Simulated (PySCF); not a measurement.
Gas-phase reaction: TiCl4.H2O + 3 O → TiCl4 + 2 HO2

Computed with PySCF and rigid-rotor harmonic-oscillator thermochemistry at 1 bar. † marks an energy on the PBE0/def2-TZVP geometry and frequencies; other levels use their own. MP2 freezes the core. 6-31G* has spherical d functions here. Open shells (unrestricted): O (multiplicity 3, electronic degeneracy 9), HO2 (multiplicity 2); the rest are closed-shell singlets. Spin-orbit splitting is ignored; it lowers the true energy and changes the entropy of O. B3LYP is the form with VWN-RPA correlation. Adducts (TiCl4.H2O) have no counterpoise correction, and HF, PBE, BLYP, B3LYP and PBE0 lack dispersion. TiCl4.H2O: computed as isolated molecules; such fragments, hydroxides, amides, oligomers or adducts are transient or little studied in the gas. MP2 isn't extrapolated to the basis-set limit; its ΔH°(298 K) is -354.5 kJ in def2-SVP and -420.2 kJ in def2-TZVPP. The harmonic model lacks anharmonicity and excited electronic states, which grow with temperature; levels with a mode under 35 cm⁻¹ are left out. Soft modes under 120 cm⁻¹ make the harmonic entropy rough for TiCl4.H2O, TiCl4.

| level | ΔE electronic, kJ | ΔH°(298 K), kJ | ΔS°(298 K), J/K | ΔG°(1800 K), kJ |
|---|---|---|---|---|
| B3LYP/def2-TZVP† | -499 | -495 | -101 | -259 |
| HF/6-31G* | 115 | 121 | -104 | 363 |
| MP2/def2-SVP† | -358 | -355 | -101 | -118 |
| PBE0/def2-TZVP | -493 | -489 | -101 | -253 |
| r2SCAN/def2-TZVP† | -508 | -504 | -101 | -268 |
| LDA/def2-TZVP† | -794 | -790 | -101 | -554 |
ΔH° is lowest at LDA/def2-TZVP† and highest at HF/6-31G*. No reference value is set beside these.
